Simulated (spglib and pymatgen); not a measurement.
# Sr2FeBrO3: one structure

```
CELL_PARAMETERS angstrom
      3.97425     0.00000     0.00000
      0.00000     3.97425     0.00000
      0.00000     0.00000    15.60438
ATOMIC_POSITIONS crystal
  Sr 0.50000 0.00000 0.68220
  Sr 0.00000 0.50000 0.31780
  Sr 0.00000 0.50000 0.08880
  Sr 0.50000 0.00000 0.91120
  Fe 0.00000 0.50000 0.80800
  Fe 0.50000 0.00000 0.19200
  Br 0.50000 0.00000 0.40920
  Br 0.00000 0.50000 0.59080
  O  0.50000 0.00000 0.06940
  O  0.00000 0.50000 0.93060
  O  0.50000 0.50000 0.78660
  O  0.00000 0.00000 0.21340
  O  0.50000 0.50000 0.21340
  O  0.00000 0.00000 0.78660
```

### Question
Give it as an XYZ file.

### Answer

```xyz
14
Lattice="3.9743 0.0000 0.0000 0.0000 3.9743 0.0000 0.0000 0.0000 15.6044" Properties=species:S:1:pos:R:3 pbc="T T T"
Sr     1.9871     0.0000    10.6453
Sr     0.0000     1.9871     4.9591
Sr     0.0000     1.9871     1.3857
Sr     1.9871     0.0000    14.2187
Fe     0.0000     1.9871    12.6083
Fe     1.9871     0.0000     2.9960
Br     1.9871     0.0000     6.3853
Br     0.0000     1.9871     9.2191
O      1.9871     0.0000     1.0829
O      0.0000     1.9871    14.5214
O      1.9871     1.9871    12.2744
O      0.0000     0.0000     3.3300
O      1.9871     1.9871     3.3300
O      0.0000     0.0000    12.2744
```

Structure: Materials Project mp-556507, relaxed with DFT. By spglib and pymatgen, symprec 0.01 Å.
